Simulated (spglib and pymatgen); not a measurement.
**Tm$_{2}$In$_{8}$Co in P4/mmm**

```cif
data_CoIn8Tm2
_chemical_formula_sum 'Tm2 In8 Co1'
_space_group_name_H-M_alt 'P4/mmm'
_space_group_IT_number 123
_space_group_name_Hall '-P 4 2'
_cell_length_a 4.58776
_cell_length_b 4.58776
_cell_length_c 12.18873
_cell_angle_alpha 90.000
_cell_angle_beta 90.000
_cell_angle_gamma 90.000
loop_
_atom_site_label
_atom_site_type_symbol
_atom_site_symmetry_multiplicity
_atom_site_Wyckoff_symbol
_atom_site_fract_x
_atom_site_fract_y
_atom_site_fract_z
_atom_site_occupancy
Tm1 Tm 2 h 0.50000 0.50000 0.30750 1
In1 In 4 i 0.00000 0.50000 0.11985 1
In2 In 2 g 0.00000 0.00000 0.30388 1
In3 In 2 e 0.00000 0.50000 0.50000 1
Co1 Co 1 c 0.50000 0.50000 0.00000 1
```

Task: Decompose the zone-centre vibrations into irreducible representations and say which are IR or Raman active.

Result: Point group 4/mmm, 11 atoms in the primitive cell, 33 modes. Γ = 3A1g + B1g + 4Eg + 5A2u + 2B2u + 7Eu. Acoustic: A2u + Eu. IR active: 4A2u + 6Eu. Raman active: 3A1g + B1g + 4Eg. Silent: 2B2u. (Labels as in phonopy's character tables, standard setting.)…

Task: Can this crystal be polar, piezoelectric or chiral, and how many independent tensor components has it?

Result: 
| Quantity | Value |
|---|---|
| Point group | 4/mmm |
| Centre of inversion | yes |
| Chiral (Sohncke) group | no |
| Spontaneous polarisation | forbidden |
| Dielectric tensor | 2 independent; non-zero ε11, ε22, ε33 |
| Piezoelectric tensor | all zero |
| Elastic tensor | 6 independent; non-zero C11, C12, C13, C22, C23, C33, C44, C55, C66 |

(Cartesian frame: a along x, b in the xy plane; Voigt indices.)

Coordinates from mp-646456 of the Materials Project (computed, not measured). Worked out with spglib and pymatgen to 0.01 Å.
